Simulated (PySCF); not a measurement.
Gas-phase reaction: PH₃ + 4 O = HPO₂ + H₂O₂

Method: PySCF energies plus ideal-gas RRHO corrections (1 bar). S°(298 K) at PBE0/def2-TZVP differs from the NASA 1993 table for H₂O₂ (-8 J/mol/K); whether the harmonic model or the table's entry is off was not settled. † marks an energy on the PBE0/def2-TZVP geometry and frequencies; other levels use their own. MP2 freezes the core. Open shells (unrestricted): O (multiplicity 3, electronic degeneracy 9); the rest are closed-shell singlets. Spin-orbit splitting is ignored; it lowers the true energy and changes the entropy of O. B3LYP is the form with VWN-RPA correlation. No R ln 2 is added for the mirror-image form of H₂O₂. HPO₂: computed as isolated molecules; such fragments, hydroxides, amides, oligomers or adducts are transient or little studied in the gas. MP2 isn't extrapolated to the basis-set limit; its ΔH°(298 K) is -1461.9 kJ in def2-SVP and -1647.6 kJ in def2-TZVPP. The harmonic model lacks anharmonicity and excited electronic states, which grow with temperature; levels with a mode under 35 cm⁻¹ are left out. Internal rotation in HPO₂, H₂O₂ is treated as a harmonic vibration of one conformer, which makes the entropy rough.

```json
[
 {"level": "B3LYP/def2-TZVP†", "ΔE electronic, kJ": "-1586", "ΔH°(298 K), kJ": "-1544", "ΔS°(298 K), J/K": "-369", "ΔG°(2500 K), kJ": "-567"},
 {"level": "BLYP/def2-TZVP†", "ΔE electronic, kJ": "-1669", "ΔH°(298 K), kJ": "-1627", "ΔS°(298 K), J/K": "-369", "ΔG°(2500 K), kJ": "-651"},
 {"level": "MP2/def2-SVP†", "ΔE electronic, kJ": "-1504", "ΔH°(298 K), kJ": "-1462", "ΔS°(298 K), J/K": "-369", "ΔG°(2500 K), kJ": "-486"},
 {"level": "MP2/def2-TZVPP†", "ΔE electronic, kJ": "-1690", "ΔH°(298 K), kJ": "-1648", "ΔS°(298 K), J/K": "-369", "ΔG°(2500 K), kJ": "-672"},
 {"level": "PBE/def2-TZVP†", "ΔE electronic, kJ": "-1742", "ΔH°(298 K), kJ": "-1700", "ΔS°(298 K), J/K": "-369", "ΔG°(2500 K), kJ": "-724"},
 {"level": "PBE0/def2-QZVP†", "ΔE electronic, kJ": "-1601", "ΔH°(298 K), kJ": "-1559", "ΔS°(298 K), J/K": "-369", "ΔG°(2500 K), kJ": "-583"},
 {"level": "PBE0/def2-TZVP", "ΔE electronic, kJ": "-1582", "ΔH°(298 K), kJ": "-1540", "ΔS°(298 K), J/K": "-369", "ΔG°(2500 K), kJ": "-564"},
 {"level": "r2SCAN/def2-TZVP†", "ΔE electronic, kJ": "-1618", "ΔH°(298 K), kJ": "-1576", "ΔS°(298 K), J/K": "-369", "ΔG°(2500 K), kJ": "-600"},
 {"level": "LDA/def2-TZVP†", "ΔE electronic, kJ": "-2102", "ΔH°(298 K), kJ": "-2059", "ΔS°(298 K), J/K": "-369", "ΔG°(2500 K), kJ": "-1083"},
 {"level": "ωB97M-V/def2-TZVP†", "ΔE electronic, kJ": "-1628", "ΔH°(298 K), kJ": "-1586", "ΔS°(298 K), J/K": "-369", "ΔG°(2500 K), kJ": "-610"}
]
```
ΔH° is lowest at LDA/def2-TZVP† and highest at MP2/def2-SVP†. No reference value is set beside these.
